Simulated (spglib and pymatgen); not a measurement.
This cell was written in a non-standard basis with a shifted origin.

```
TaNiGe
1.0
    6.26086     0.00000     7.15152
    0.00000     0.00000    -7.15152
   -6.26086     3.75180     7.15152
Ge Ni Ta
4 4 4
Direct
  0.89173   0.96653   0.38587
  0.82079   0.16963   0.88587
  0.39173   0.74057   0.38587
  0.32079   0.39559   0.88587
  0.76990   0.15766   0.38587
  0.94262   0.97850   0.88587
  0.44262   0.83038   0.88587
  0.26990   0.30578   0.38587
  0.62070   0.40566   0.38587
  0.59182   0.37678   0.88587
  0.12070   0.75938   0.38587
  0.09182   0.73050   0.88587
```

### Question
Reduce this cell to its standard setting and name the space group.

### Answer
Orthorhombic, point group mmm, Pearson symbol oP12; the primitive cell holds 12 atoms. Sites, in one of the equivalent choices of origin:

Space group Pnma (No. 62); a = 6.2609 Å, b = 3.7518 Å, c = 7.1515 Å, α = β = γ = 90.00°

```
atom  site  symmetry       x       y       z
----  ----  --------  ------  ------  ------
Ta      4c       .m.  0.0144  0.2500  0.1769
Ni      4c       .m.  0.1636  0.2500  0.5741
Ge      4c       .m.  0.2145  0.7500  0.3870
```

Coordinates from mp-22636 of the Materials Project (computed, not measured). By spglib and pymatgen, symprec 0.01 Å.
